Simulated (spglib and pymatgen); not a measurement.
# CrPO4 structure problem

Space group Imma (No. 74); a = 10.413 Å, b = 12.939 Å, c = 6.307 Å, α = β = γ = 90.00°

```json
[
 {"atom": "Cr", "site": "8g", "symmetry": ".2.", "x": "0.2500", "y": "0.1338", "z": "0.2500"},
 {"atom": "Cr", "site": "4a", "symmetry": "2/m..", "x": "0.0000", "y": "0.0000", "z": "0.0000"},
 {"atom": "P", "site": "8g", "symmetry": ".2.", "x": "0.2500", "y": "0.5735", "z": "0.2500"},
 {"atom": "P", "site": "4e", "symmetry": "mm2", "x": "0.0000", "y": "0.2500", "z": "0.0823"},
 {"atom": "O", "site": "8h", "symmetry": "m..", "x": "0.0000", "y": "0.6507", "z": "0.0432"},
 {"atom": "O", "site": "16j", "symmetry": "1", "x": "0.2241", "y": "0.1361", "z": "0.5556"},
 {"atom": "O", "site": "8i", "symmetry": ".m.", "x": "0.1227", "y": "0.2500", "z": "0.2266"},
 {"atom": "O", "site": "16j", "symmetry": "1", "x": "0.1387", "y": "0.0092", "z": "0.2153"}
]
```

Primitive lattice vectors (Å):
```
-5.2067   6.4694   3.1535
 5.2067  -6.4694   3.1535
 5.2067   6.4694  -3.1535
```

Question: Give the reciprocal lattice vectors (with 2π) and the volume of the Brillouin zone.

Answer: rows in 1/Å:
```
0.0000  0.4856  0.9962
0.6034  0.0000  0.9962
0.6034  0.4856  0.0000
```

Zone volume 0.5838 Å⁻³.

Question: Reduce the Γ-centred 6×6×6 Monkhorst–Pack mesh by symmetry and time reversal: how many points are left?

Answer: 46 of 216.

The structure is the DFT-relaxed one (GGA, GGA+U or r2SCAN) of Materials Project entry mp-19401. By spglib and pymatgen, symprec 0.01 Å.
